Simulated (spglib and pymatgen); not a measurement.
```cif
data_B24Lu8Os4
_chemical_formula_sum 'Lu8 B24 Os4'
_space_group_name_H-M_alt 'P 1'
_space_group_IT_number 1
_cell_length_a 9.03292
_cell_length_b 11.39971
_cell_length_c 3.59854
_cell_angle_alpha 90.000
_cell_angle_beta 90.000
_cell_angle_gamma 90.000
loop_
_space_group_symop_operation_xyz
  'x, y, z'
loop_
_atom_site_label
_atom_site_type_symbol
_atom_site_fract_x
_atom_site_fract_y
_atom_site_fract_z
_atom_site_occupancy
Lu1 Lu 0.32060 0.41390 0.00000 1
Lu2 Lu 0.67940 0.58610 0.00000 1
Lu3 Lu 0.82060 0.08610 0.00000 1
Lu4 Lu 0.17940 0.91390 0.00000 1
Lu5 Lu 0.94540 0.37360 0.00000 1
Lu6 Lu 0.05460 0.62640 0.00000 1
Lu7 Lu 0.44540 0.12640 0.00000 1
Lu8 Lu 0.55460 0.87360 0.00000 1
B1 B 0.55430 0.43380 0.50000 1
B2 B 0.44570 0.56620 0.50000 1
B3 B 0.05430 0.06620 0.50000 1
B4 B 0.94570 0.93380 0.50000 1
B5 B 0.74980 0.42110 0.50000 1
B6 B 0.25020 0.57890 0.50000 1
B7 B 0.24980 0.07890 0.50000 1
B8 B 0.75020 0.92110 0.50000 1
B9 B 0.79320 0.26670 0.50000 1
B10 B 0.20680 0.73330 0.50000 1
B11 B 0.29320 0.23330 0.50000 1
B12 B 0.70680 0.76670 0.50000 1
B13 B 0.63230 0.18500 0.50000 1
B14 B 0.36770 0.81500 0.50000 1
B15 B 0.13230 0.31500 0.50000 1
B16 B 0.86770 0.68500 0.50000 1
B17 B 0.98310 0.21300 0.50000 1
B18 B 0.01690 0.78700 0.50000 1
B19 B 0.48310 0.28700 0.50000 1
B20 B 0.51690 0.71300 0.50000 1
B21 B 0.60840 0.03020 0.50000 1
B22 B 0.39160 0.96980 0.50000 1
B23 B 0.10840 0.46980 0.50000 1
B24 B 0.89160 0.53020 0.50000 1
Os1 Os 0.63870 0.32130 0.00000 1
Os2 Os 0.36130 0.67870 0.00000 1
Os3 Os 0.13870 0.17870 0.00000 1
Os4 Os 0.86130 0.82130 0.00000 1
```

**Question.** Reduce this cell to its standard setting and name the space group.

**Answer.** Orthorhombic, point group mmm, Pearson symbol oP36; the primitive cell holds 36 atoms. Sites, in one of the equivalent choices of origin:

Space group Pbam (No. 55); a = 9.033 Å, b = 11.400 Å, c = 3.599 Å, α = 90.00°, β = 90.00°, γ = 90.00°

```csv
atom,site,symmetry,x,y,z
Lu,4g,..m,0.3206,0.4139,0.0000
Lu,4g,..m,0.4454,0.1264,0.0000
B,4h,..m,0.0543,0.0662,0.5000
B,4h,..m,0.2498,0.0789,0.5000
B,4h,..m,0.2932,0.2333,0.5000
B,4h,..m,0.1323,0.3150,0.5000
B,4h,..m,0.4831,0.2870,0.5000
B,4h,..m,0.1084,0.4698,0.5000
Os,4g,..m,0.1387,0.1787,0.0000
```

Structure: Materials Project mp-1199915, relaxed with DFT. Analysis: spglib and pymatgen, 0.01 Å.
